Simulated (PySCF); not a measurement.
CH2BNO2 (SMILES O=C=NBO), singlet, geometry from GFN2-xTB; PBE0/def2-SVP, polarisability (PySCF).

PySCF was given this input:
```python
from pyscf import gto, scf, dft
from pyscf.prop import polarizability

mol = gto.Mole()
mol.atom = '''
    B    -1.22739411   -0.39522146   -0.34503833
    H    -1.74930760   -1.31182457    0.16122453
    N     0.08411669    0.00058170    0.04676661
    C     1.10950989   -0.02582967    0.64608261
    O     2.13804285    0.03633394    1.16989651
    O    -1.87928939    0.26680196   -1.28891043
    H    -1.42962574    1.01375077   -1.68778344
'''
mol.basis = 'def2-svp'
mol.verbose = 3
mol.build()

mf = dft.RKS(mol)
mf.xc = 'pbe0'
mf.kernel()
alpha = mf.Polarizability().polarizability()[2, 2]
print('alpha_zz =', alpha)
```

The log (banner, timings and long lists left out):

```
site-packages/pyscf/prop/efg/rhf.py:45: UserWarning: Module EFG is under testing
  warnings.warn('Module EFG is under testing')
site-packages/pyscf/prop/efg/dhf.py:30: UserWarning: Module EFG is under testing
  warnings.warn('Module EFG is under testing')
site-packages/pyscf/prop/zfs/uhf.py:40: UserWarning: Module ZFS is under testing
  warnings.warn('Module ZFS is under testing')
site-packages/pyscf/prop/gtensor/uhf.py:43: UserWarning: Module g-tensor is under testing
  warnings.warn('Module g-tensor is under testing')
site-packages/pyscf/prop/gtensor/uks.py:41: UserWarning: Module g-tensor is under testing
  warnings.warn('Module g-tensor is under testing')
site-packages/pyscf/prop/hfc/uks.py:35: UserWarning: Module HFC is under testing
  warnings.warn('Module HFC is under testing')
site-packages/pyscf/prop/magnetizability/rhf.py:39: UserWarning: Module magnetizability is under testing
  warnings.warn('Module magnetizability is under testing')
site-packages/pyscf/prop/magnetizability/uhf.py:37: UserWarning: Module magnetizability is under testing
  warnings.warn('Module magnetizability is under testing')
site-packages/pyscf/prop/magnetizability/rks.py:37: UserWarning: Module magnetizability is under testing
  warnings.warn('Module magnetizability is under testing')
site-packages/pyscf/prop/magnetizability/uks.py:39: UserWarning: Module magnetizability is under testing
  warnings.warn('Module magnetizability is under testing')
site-packages/pyscf/prop/polarizability/uhf.py:34: UserWarning: Module polarizability is under testing
  warnings.warn('Module polarizability is under testing')
site-packages/pyscf/prop/polarizability/rks.py:29: UserWarning: Module polarizability is under testing
  warnings.warn('Module polarizability is under testing')
site-packages/pyscf/prop/polarizability/uks.py:29: UserWarning: Module polarizability is under testing
  warnings.warn('Module polarizability is under testing')
converged SCF energy = -268.950735567765
alpha_zz = 28.060143312871247
```
